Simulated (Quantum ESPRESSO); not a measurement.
# NaCdCl3 (cubic perovskite type): gap and tunnelling decay against the lattice constant, part 2 of 4

Wanted: energy, gap and decay constants of NaCdCl3 (cubic perovskite type) over a range of lattice constants.

Quantum ESPRESSO 7.5; plane-wave DFT, PBE, GBRV ultrasoft pseudopotentials.

So far: Starting point; Ground state, a = 4.93 Å.

The structure was built from a prototype and need not be the compound's stable phase.

## 3. Complex band structure, a = 4.93 Å

Level of this step: complex band structure by pwcond; plane-wave DFT, PBE, GBRV ultrasoft pseudopotentials (Quantum ESPRESSO).

ikind = 0 solves one period of the crystal for all kz, real and complex, at each energy and k across. ewind and epsproj trim the two-dimensional plane-wave basis; nz1 sets the subslabs.

a0.cbs.in reads:

```
&inputcond
  outdir = './out'
  prefixl = 'a0.scf'
  band_file = 'a0.cbs'
  ikind = 0
  ewind = 4.0
  epsproj = 1e-05
  nz1 = 7
  energy0 = 7.02
  denergy = -0.27
/
3
  0.00000000 0.00000000 1.00000000
  0.50000000 0.00000000 1.00000000
  0.50000000 0.50000000 1.00000000
31
```

Run with:

```sh
> OMP_NUM_THREADS=1 mpirun -n 4 pwcond.x -in a0.cbs.in > a0.cbs.out
```

What it wrote:

```text
[banner, memory and clock lines left out]
Program PWCOND v.7.5 starts

          URL

     ./out/a0.scf.save/

     IMPORTANT: XC functional enforced from input :
     Exchange-correlation= PBE
                           (   1   4   3   4   0   0   0)
     Any further DFT definition will be discarded
     Please, verify this is what you really want

     Check: negative core charge=   -0.000002

     negative rho (up, down):  6.771E-02 0.000E+00
     Reading collected, re-writing distributed wavefunctions

===== INPUT FILE containing the left lead =====

     GEOMETRY:

     lattice parameter (alat)  =       9.3163  a.u.
     the volume                =     808.6067 (a.u.)^3
     the cross section         =      86.7944 (a.u.)^2
     l of the unit cell        =       1.0000 (alat)
     number of atoms/cell      =            5
     number of atomic types    =            3

     crystal axes: (cart. coord. in units of alat)
               a(1) = (  1.0000  0.0000  0.0000 )
               a(2) = (  0.0000  1.0000  0.0000 )
               a(3) = (  0.0000  0.0000  1.0000 )

   Cartesian axes

     site n.     atom                  positions (alat units)
          1        Na     tau(  1)=(  0.0000  0.0000  1.0000  )
          2        Cl     tau(  2)=(  0.5000  0.5000  1.0000  )
          3        Cd     tau(  3)=(  0.5000  0.5000  0.5000  )
          4        Cl     tau(  4)=(  0.5000  0.0000  0.5000  )
          5        Cl     tau(  5)=(  0.0000  0.5000  0.5000  )

     nr1s                      =           40
     nr2s                      =           40
     nr3s                      =           40
     nr1sx                     =           40
     nr2sx                     =           40
     nr3sx                     =           40
     nr1                       =           45
     nr2                       =           45
     nr3                       =           45
     nr1x                      =           45
     nr2x                      =           45
     nr3x                      =           45

 _______________________________
  Radii of nonlocal spheres:

     type       ibeta     ang. mom.          radius (alat units)
       Na         1         0                    0.2166
       Na         2         0                    0.2166
       Na         3         1                    0.2166
       Na         4         1                    0.2166
       Na         5         2                    0.2166
       Cl         1         0                    0.1402
       Cl         2         0                    0.1402
       Cl         3         1                    0.1402
       Cl         4         1                    0.1402
       Cl         5         2                    0.1402
       Cl         6         2                    0.1402
       Cd         1         0                    0.2521
       Cd         2         0                    0.2521
       Cd         3         1                    0.2521
       Cd         4         1                    0.2521
       Cd         5         2                    0.2521
       Cd         6         2                    0.2521
----- General information -----

----- Complex band structure calculation -----

     nrx                       =           40
     nry                       =           40
     nz1                       =            7

     energy0               =         7.0E+00
     denergy               =        -2.7E-01
     nenergy               =         31
     ecut2d                =         4.0E+01
     ewind                 =         4.0E+00
     epsproj               =         1.0E-05

     number of k_|| points=    3
                       cryst. coord.
        k(    1) = (   0.0000000   0.0000000), wk =   0.3333333
        k(    2) = (   0.5000000   0.0000000), wk =   0.3333333
        k(    3) = (   0.5000000   0.5000000), wk =   0.3333333
----- Information about left lead -----

     nocros                   =           31
     noins                    =           54
     norb                     =          116
     norbf                    =          116
     nrz                      =           40

      iorb      type   ibeta   ang. mom.   m       position (alat)
        1        1       1        0        1   taunew(   1)=(  0.0000  0.0000  0.0000)
        2        1       2        0        1   taunew(   2)=(  0.0000  0.0000  0.0000)
        3        1       3        1        1   taunew(   3)=(  0.0000  0.0000  0.0000)
        4        1       3        1        2   taunew(   4)=(  0.0000  0.0000  0.0000)
        5        1       3        1        3   taunew(   5)=(  0.0000  0.0000  0.0000)
        6        1       4        1        1   taunew(   6)=(  0.0000  0.0000  0.0000)
        7        1       4        1        2   taunew(   7)=(  0.0000  0.0000  0.0000)
        8        1       4        1        3   taunew(   8)=(  0.0000  0.0000  0.0000)
        9        1       5        2        1   taunew(   9)=(  0.0000  0.0000  0.0000)
       10        1       5        2        2   taunew(  10)=(  0.0000  0.0000  0.0000)
       11        1       5        2        3   taunew(  11)=(  0.0000  0.0000  0.0000)
       12        1       5        2        4   taunew(  12)=(  0.0000  0.0000  0.0000)
       13        1       5        2        5   taunew(  13)=(  0.0000  0.0000  0.0000)
       14        2       1        0        1   taunew(  14)=(  0.5000  0.5000  0.0000)
       15        2       2        0        1   taunew(  15)=(  0.5000  0.5000  0.0000)
       16        2       3        1        1   taunew(  16)=(  0.5000  0.5000  0.0000)
       17        2       3        1        2   taunew(  17)=(  0.5000  0.5000  0.0000)
       18        2       3        1        3   taunew(  18)=(  0.5000  0.5000  0.0000)
       19        2       4        1        1   taunew(  19)=(  0.5000  0.5000  0.0000)
       20        2       4        1        2   taunew(  20)=(  0.5000  0.5000  0.0000)
       21        2       4        1        3   taunew(  21)=(  0.5000  0.5000  0.0000)
       22        2       5        2        1   taunew(  22)=(  0.5000  0.5000  0.0000)
       23        2       5        2        2   taunew(  23)=(  0.5000  0.5000  0.0000)
       24        2       5        2        3   taunew(  24)=(  0.5000  0.5000  0.0000)
       25        2       5        2        4   taunew(  25)=(  0.5000  0.5000  0.0000)
       26        2       5        2        5   taunew(  26)=(  0.5000  0.5000  0.0000)
       27        2       6        2        1   taunew(  27)=(  0.5000  0.5000  0.0000)
       28        2       6        2        2   taunew(  28)=(  0.5000  0.5000  0.0000)
       29        2       6        2        3   taunew(  29)=(  0.5000  0.5000  0.0000)
[...]
48        3       6        2        4   taunew(  48)=(  0.5000  0.5000  0.5000)
       49        3       6        2        5   taunew(  49)=(  0.5000  0.5000  0.5000)
       50        2       1        0        1   taunew(  50)=(  0.5000  0.0000  0.5000)
       51        2       2        0        1   taunew(  51)=(  0.5000  0.0000  0.5000)
       52        2       3        1        1   taunew(  52)=(  0.5000  0.0000  0.5000)
       53        2       3        1        2   taunew(  53)=(  0.5000  0.0000  0.5000)
       54        2       3        1        3   taunew(  54)=(  0.5000  0.0000  0.5000)
       55        2       4        1        1   taunew(  55)=(  0.5000  0.0000  0.5000)
       56        2       4        1        2   taunew(  56)=(  0.5000  0.0000  0.5000)
       57        2       4        1        3   taunew(  57)=(  0.5000  0.0000  0.5000)
       58        2       5        2        1   taunew(  58)=(  0.5000  0.0000  0.5000)
       59        2       5        2        2   taunew(  59)=(  0.5000  0.0000  0.5000)
       60        2       5        2        3   taunew(  60)=(  0.5000  0.0000  0.5000)
       61        2       5        2        4   taunew(  61)=(  0.5000  0.0000  0.5000)
       62        2       5        2        5   taunew(  62)=(  0.5000  0.0000  0.5000)
       63        2       6        2        1   taunew(  63)=(  0.5000  0.0000  0.5000)
       64        2       6        2        2   taunew(  64)=(  0.5000  0.0000  0.5000)
       65        2       6        2        3   taunew(  65)=(  0.5000  0.0000  0.5000)
       66        2       6        2        4   taunew(  66)=(  0.5000  0.0000  0.5000)
       67        2       6        2        5   taunew(  67)=(  0.5000  0.0000  0.5000)
       68        2       1        0        1   taunew(  68)=(  0.0000  0.5000  0.5000)
       69        2       2        0        1   taunew(  69)=(  0.0000  0.5000  0.5000)
       70        2       3        1        1   taunew(  70)=(  0.0000  0.5000  0.5000)
       71        2       3        1        2   taunew(  71)=(  0.0000  0.5000  0.5000)
       72        2       3        1        3   taunew(  72)=(  0.0000  0.5000  0.5000)
       73        2       4        1        1   taunew(  73)=(  0.0000  0.5000  0.5000)
       74        2       4        1        2   taunew(  74)=(  0.0000  0.5000  0.5000)
       75        2       4        1        3   taunew(  75)=(  0.0000  0.5000  0.5000)
       76        2       5        2        1   taunew(  76)=(  0.0000  0.5000  0.5000)
       77        2       5        2        2   taunew(  77)=(  0.0000  0.5000  0.5000)
       78        2       5        2        3   taunew(  78)=(  0.0000  0.5000  0.5000)
       79        2       5        2        4   taunew(  79)=(  0.0000  0.5000  0.5000)
       80        2       5        2        5   taunew(  80)=(  0.0000  0.5000  0.5000)
       81        2       6        2        1   taunew(  81)=(  0.0000  0.5000  0.5000)
       82        2       6        2        2   taunew(  82)=(  0.0000  0.5000  0.5000)
       83        2       6        2        3   taunew(  83)=(  0.0000  0.5000  0.5000)
       84        2       6        2        4   taunew(  84)=(  0.0000  0.5000  0.5000)
       85        2       6        2        5   taunew(  85)=(  0.0000  0.5000  0.5000)
       86        1       1        0        1   taunew(  86)=(  0.0000  0.0000  1.0000)
       87        1       2        0        1   taunew(  87)=(  0.0000  0.0000  1.0000)
       88        1       3        1        1   taunew(  88)=(  0.0000  0.0000  1.0000)
       89        1       3        1        2   taunew(  89)=(  0.0000  0.0000  1.0000)
       90        1       3        1        3   taunew(  90)=(  0.0000  0.0000  1.0000)
       91        1       4        1        1   taunew(  91)=(  0.0000  0.0000  1.0000)
       92        1       4        1        2   taunew(  92)=(  0.0000  0.0000  1.0000)
       93        1       4        1        3   taunew(  93)=(  0.0000  0.0000  1.0000)
       94        1       5        2        1   taunew(  94)=(  0.0000  0.0000  1.0000)
       95        1       5        2        2   taunew(  95)=(  0.0000  0.0000  1.0000)
       96        1       5        2        3   taunew(  96)=(  0.0000  0.0000  1.0000)
       97        1       5        2        4   taunew(  97)=(  0.0000  0.0000  1.0000)
       98        1       5        2        5   taunew(  98)=(  0.0000  0.0000  1.0000)
       99        2       1        0        1   taunew(  99)=(  0.5000  0.5000  1.0000)
      100        2       2        0        1   taunew( 100)=(  0.5000  0.5000  1.0000)
      101        2       3        1        1   taunew( 101)=(  0.5000  0.5000  1.0000)
      102        2       3        1        2   taunew( 102)=(  0.5000  0.5000  1.0000)
      103        2       3        1        3   taunew( 103)=(  0.5000  0.5000  1.0000)
      104        2       4        1        1   taunew( 104)=(  0.5000  0.5000  1.0000)
      105        2       4        1        2   taunew( 105)=(  0.5000  0.5000  1.0000)
      106        2       4        1        3   taunew( 106)=(  0.5000  0.5000  1.0000)
      107        2       5        2        1   taunew( 107)=(  0.5000  0.5000  1.0000)
      108        2       5        2        2   taunew( 108)=(  0.5000  0.5000  1.0000)
      109        2       5        2        3   taunew( 109)=(  0.5000  0.5000  1.0000)
      110        2       5        2        4   taunew( 110)=(  0.5000  0.5000  1.0000)
      111        2       5        2        5   taunew( 111)=(  0.5000  0.5000  1.0000)
      112        2       6        2        1   taunew( 112)=(  0.5000  0.5000  1.0000)
      113        2       6        2        2   taunew( 113)=(  0.5000  0.5000  1.0000)
      114        2       6        2        3   taunew( 114)=(  0.5000  0.5000  1.0000)
      115        2       6        2        4   taunew( 115)=(  0.5000  0.5000  1.0000)
      116        2       6        2        5   taunew( 116)=(  0.5000  0.5000  1.0000)
 ngper, shell number =          277          39
 ngper, n2d =          277         206
---  E-Ef =    7.0200000  k =    0.0000000   0.0000000
---  ie =          1  ik =          1
 Nchannels of the left tip =            1
 Right moving states:
   k1(2pi/a)   k2(2pi/a)   E-Ef (eV)
  -0.2570871   0.0000000   7.0200000
 Left moving states:
   k1(2pi/a)   k2(2pi/a)   E-Ef (eV)
   0.2570871  -0.0000000   7.0200000

---  E-Ef =    6.7500000  k =    0.0000000   0.0000000
---  ie =          2  ik =          1
 Nchannels of the left tip =            1
 Right moving states:
   k1(2pi/a)   k2(2pi/a)   E-Ef (eV)
  -0.3191918   0.0000000   6.7500000
 Left moving states:
   k1(2pi/a)   k2(2pi/a)   E-Ef (eV)
   0.3191918   0.0000000   6.7500000
[... further energies and points left out ...]
---  E-Ef =   -0.8100000  k =    0.5000000   0.5000000
---  ie =         30  ik =          3
 Nchannels of the left tip =            4
 Right moving states:
   k1(2pi/a)   k2(2pi/a)   E-Ef (eV)
   0.1796645  -0.0000000  -0.8100000
   0.3153232   0.0000000  -0.8100000
   0.4681724   0.0000000  -0.8100000
   0.4681724   0.0000000  -0.8100000
 Left moving states:
   k1(2pi/a)   k2(2pi/a)   E-Ef (eV)
  -0.1796645   0.0000000  -0.8100000
  -0.3153231   0.0000000  -0.8100000
  -0.4681725   0.0000000  -0.8100000
  -0.4681725   0.0000000  -0.8100000

---  E-Ef =   -1.0800000  k =    0.5000000   0.5000000
---  ie =         31  ik =          3
 Nchannels of the left tip =            3
 Right moving states:
   k1(2pi/a)   k2(2pi/a)   E-Ef (eV)
   0.2825864   0.0000000  -1.0800000
   0.2926009   0.0000000  -1.0800000
   0.2926009   0.0000000  -1.0800000
 Left moving states:
   k1(2pi/a)   k2(2pi/a)   E-Ef (eV)
  -0.2825863   0.0000000  -1.0800000
  -0.2926009   0.0000000  -1.0800000
  -0.2926009   0.0000000  -1.0800000

Note: The following floating-point exceptions are signalling: IEEE_UNDERFLOW_FLAG IEEE_DENORMAL
Note: The following floating-point exceptions are signalling: IEEE_UNDERFLOW_FLAG IEEE_DENORMAL
Note: The following floating-point exceptions are signalling: IEEE_UNDERFLOW_FLAG IEEE_DENORMAL
Note: The following floating-point exceptions are signalling: IEEE_UNDERFLOW_FLAG IEEE_DENORMAL
```

The job ended after 4 min (4 MPI ranks of Intel Xeon 6975P-C (Granite Rapids), shared host; peak memory 0.55 GiB; 16 min of CPU time).

This step gave:

```
peak of the smallest κ at (1/2, 0)   : 0.52 Å⁻¹
peak of the smallest κ at (1/2, 1/2) : 0.336 Å⁻¹
```

K across = (0, 0) in the cell's reciprocal vectors; values within 0.0025 1/Å of each other count once, columns are sorted by size at each energy, a dash where no further value was kept. Im kz of the slowest decaying states against energy, zero at the highest filled level of the SCF mesh:

```tsv
energy (eV)	decay 1 (Å⁻¹)	decay 2 (Å⁻¹)	decay 3 (Å⁻¹)
-1.08	0.2	0.466	0.477
-0.81	0.249	0.524	0.591
-0.27	0.29	0.589	0.743
0.00	0.294	0.566	0.608
0.54	0.28	0.52	0.632
0.81	0.263	0.499	0.638
1.35	0.208	0.453	0.642
1.62	0.164	0.427	0.641
1.89	0.096	0.398	0.638
2.43	0.327	0.627	0.987
2.70	0.281	0.619	0.978
3.24	0.127	0.599	0.958
3.51	0.586	0.947	1.12
4.05	0.558	0.89	0.922
4.32	0.541	0.86	0.908
4.59	0.522	0.829	0.893
5.13	0.008	0.48	0.763
5.40	0.04	0.071	0.455
5.94	0.13	0.397	0.655
6.21	0.144	0.362	0.615
6.75	0.157	0.273	0.521
7.02	0.157	0.211	0.462
```

K across = (1/2, 0) in the cell's reciprocal vectors; values within 0.0025 1/Å of each other count once, columns are sorted by size at each energy, a dash where no further value was kept. Table of Im kz of the slowest decaying states by energy, zero at the highest filled level of the SCF mesh:

```tsv
energy (eV)	decay 1 (Å⁻¹)	decay 2 (Å⁻¹)	decay 3 (Å⁻¹)
-1.08	0.458	0.485	0.829
-0.81	0.036	0.501	0.6
-0.54	0.252	0.53	0.687
-0.27	0.339	0.551	0.762
0.00	0.038	0.397	0.564
0.27	0.166	0.44	0.574
0.54	0.229	0.472	0.579
0.81	0.275	0.498	0.581
1.08	0.314	0.518	0.581
1.35	0.348	0.533	0.578
1.62	0.379	0.545	0.574
1.89	0.409	0.554	0.567
2.16	0.438	0.558	0.731
2.43	0.469	0.547	0.563
2.70	0.502	0.535	0.564
2.97	0.52	0.539	0.563
3.24	0.504	0.56	0.582
3.51	0.485	0.555	0.623
3.78	0.464	0.548	0.593
4.05	0.439	0.538	0.558
4.32	0.411	0.484	0.516
4.59	0.363	0.392	0.464
4.86	0.251	0.348	0.394
5.13	0.281	0.303	0.479
5.40	0.247	0.457	0.578
5.67	0.168	0.431	0.538
5.94	0.338	0.404	0.479
6.21	0.36	0.448	0.488
6.48	0.313	0.433	0.463
6.75	0.249	0.366	0.469
7.02	0.145	0.279	0.382
```

K across = (1/2, 1/2) in the cell's reciprocal vectors; values within 0.0025 1/Å of each other count once, columns are sorted by size at each energy, a dash where no further value was kept. Im kz of the slowest decaying states against energy, zero at the highest filled level of the SCF mesh:

```tsv
energy (eV)	decay 1 (Å⁻¹)	decay 2 (Å⁻¹)	decay 3 (Å⁻¹)
-1.08	0.702	0.869	0.927
-0.81	0.706	0.87	1.23
-0.27	0.315	0.701	0.867
0.00	0.014	0.37	0.694
0.54	0.175	0.441	0.67
0.81	0.21	0.464	0.655
1.35	0.26	0.496	0.617
1.62	0.279	0.505	0.594
1.89	0.294	0.512	0.569
2.43	0.317	0.509	0.516
2.70	0.326	0.473	0.515
3.24	0.336	0.386	0.504
3.51	0.33	0.337	0.494
4.05	0.151	0.334	0.468
4.32	0.328	0.45	0.666
4.59	0.319	0.429	0.643
5.13	0.287	0.372	0.594
5.40	0.261	0.333	0.566
5.94	0.103	0.168	0.209
6.21	0.033	0.043	0.131
6.75	0.134	0.369	0.592
7.02	0.112	0.303	0.492
```

## 4. SCF with pw.x, a = 5.088 Å

a1.scf.in reads:

```
&control
  prefix = 'a1.scf'
  outdir = './out'
  pseudo_dir = './pseudo'
  calculation = 'scf'
  tprnfor = .true.
/
&system
  ibrav = 0
  nat = 5
  ntyp = 3
  ecutwfc = 40
  ecutrho = 200
  occupations = 'fixed'
  nbnd = 25
/
&electrons
  conv_thr = 1e-09
  mixing_beta = 0.6
  electron_maxstep = 120
/
ATOMIC_SPECIES
  Na  22.9898  na_pbe_v1.5.uspp.F.UPF
  Cl  35.4500  cl_pbe_v1.4.uspp.F.UPF
  Cd  112.4140  cd_pbe_v1.uspp.F.UPF
CELL_PARAMETERS angstrom
  5.08800000000000 0.00000000000000 0.00000000000000
  0.00000000000000 5.08800000000000 0.00000000000000
  0.00000000000000 0.00000000000000 5.08800000000000
ATOMIC_POSITIONS crystal
  Na  0.000000000000 0.000000000000 0.000000000000
  Cl  0.500000000000 0.500000000000 0.000000000000
  Cd  0.500000000000 0.500000000000 0.500000000000
  Cl  0.500000000000 0.000000000000 0.500000000000
  Cl  0.000000000000 0.500000000000 0.500000000000
K_POINTS automatic
  6 6 6 0 0 0
```

Run with:

```sh
> OMP_NUM_THREADS=1 mpirun -n 4 pw.x -nk 4 -in a1.scf.in > a1.scf.out
```

What it wrote:

```text
[banner, memory and clock lines left out]
Program PWSCF v.7.5 starts
[...]
Message from routine setup:
[...]
number of electrons       =        42.00
     number of Kohn-Sham states=           25
     kinetic-energy cutoff     =      40.0000  Ry
     charge density cutoff     =     200.0000  Ry
[...]
number of k points=    20
[...]
Dense  grid:    42499 G-vectors     FFT dimensions: (  45,  45,  45)
[...]
negative rho (up, down):  7.131E-02 0.000E+00
     Starting wfcs are   26 randomized atomic wfcs
[...]
negative rho (up, down):  7.168E-02 0.000E+00
[...]
estimated scf accuracy    <       0.15583061 Ry
[...]
negative rho (up, down):  7.053E-02 0.000E+00
[...]
estimated scf accuracy    <       0.01481216 Ry
[...]
negative rho (up, down):  6.976E-02 0.000E+00
[...]
estimated scf accuracy    <       0.00153740 Ry
[...]
negative rho (up, down):  6.975E-02 0.000E+00
[...]
estimated scf accuracy    <       0.00006827 Ry
[...]
negative rho (up, down):  6.979E-02 0.000E+00
[...]
estimated scf accuracy    <       0.00000469 Ry
[...]
negative rho (up, down):  6.977E-02 0.000E+00
[...]
estimated scf accuracy    <       0.00000072 Ry
[...]
negative rho (up, down):  6.977E-02 0.000E+00
[...]
estimated scf accuracy    <       0.00000009 Ry
[...]
negative rho (up, down):  6.977E-02 0.000E+00
[...]
highest occupied, lowest unoccupied level (ev):     2.4194    4.3328
!    total energy              =    -310.38525252 Ry
     estimated scf accuracy    <          7.6E-10 Ry
[...]
one-electron contribution =    -149.33794684 Ry
     hartree contribution      =      94.75031814 Ry
     xc contribution           =     -82.26564944 Ry
     ewald contribution        =    -173.53197438 Ry
     convergence has been achieved in   8 iterations
     negative rho (up, down):  6.977E-02 0.000E+00
[...]
Total force =     0.000000     Total SCF correction =     0.000000
[...]
```

Wall time 6.5 s (4 MPI ranks); peak memory 0.46 GiB; 25 s of CPU time.

Numbers from this step:

```
free energy                          : -4223.0065 eV
valence top, on the run's zero       : 2.419 eV
conduction bottom, on the run's zero : 4.333 eV
gap by band count                    : 1.913 eV
```

[end of part 2 of 4]

[Logs are printed without paths, hosts, clocks, repeated set-up lines and the standing remarks that a program may print on its own settings, such as how far it seeks lower states.]

[Hosts, paths, dates, database ids (printed as entryN), source tags and the programs' standing remarks are cut or masked in the printed files.]

[Maps of the electrostatic potential energy from the unnamed code leave out the sawtooth potential of an applied field or a dipole correction, so their vacuum need not be flat; planar profiles and work functions include it.]
